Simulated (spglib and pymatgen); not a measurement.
## Pb structure problem

The cell below is in an arbitrary setting: basis, origin, orientation and order of atoms are not standard.

```
CELL_PARAMETERS angstrom
      0.00000     0.00000     3.95932
      0.00000    -3.95932     3.95932
      3.95932     0.00000    -3.95932
ATOMIC_POSITIONS crystal
  Pb 0.31304 0.38982 0.05714
  Pb 0.81304 0.88982 0.55714
```

Problem. Reduce this cell to its standard setting and name the space group.

Solution. Cubic, point group m-3m, Pearson symbol cI2, bcc (W type) structure; the primitive cell holds 1 atom. Sites, in one of the equivalent choices of origin:

Space group Im-3m (No. 229); a = 3.9593 Å, b = 3.9593 Å, c = 3.9593 Å, α = 90.00°, β = 90.00°, γ = 90.00°

```csv
atom,site,symmetry,x,y,z
Pb,2a,m-3m,0.0000,0.0000,0.0000
```

Coordinates from mp-22692 of the Materials Project (computed, not measured). Worked out with spglib and pymatgen to 0.01 Å.
